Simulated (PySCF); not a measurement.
Gas-phase reaction: BH2 + NH2 ⇌ HBNH + 2 H

Computed with PySCF and rigid-rotor harmonic-oscillator thermochemistry at 1 bar. † marks an energy on the PBE0/def2-TZVP geometry and frequencies; other levels use their own. CCSD(T) freezes the core. 6-31G* has spherical d functions here. Open shells (unrestricted): BH2 (multiplicity 2), NH2 (multiplicity 2), H (multiplicity 2); the rest are closed-shell singlets. HBNH: computed as isolated molecules; such fragments, hydroxides, amides, oligomers or adducts are transient or little studied in the gas. CCSD(T) isn't extrapolated to the basis-set limit.

HF/6-31G* gives ΔH°(298 K) = 30 kJ.

Problem. What do CCSD(T)/def2-TZVPP†, PBE0/def2-TZVP, HF/def2-TZVP† give?

Solution. CCSD(T)/def2-TZVPP†: -15 kJ; PBE0/def2-TZVP: -21 kJ; HF/def2-TZVP†: 31 kJ. For scale, ΔH°(298 K) is 30 kJ at this level, -35 kJ at ωB97M-V/def2-TZVP†, and runs from -87 to 31 kJ over the 20 levels computed († marks an energy on the PBE0/def2-TZVP geometry).
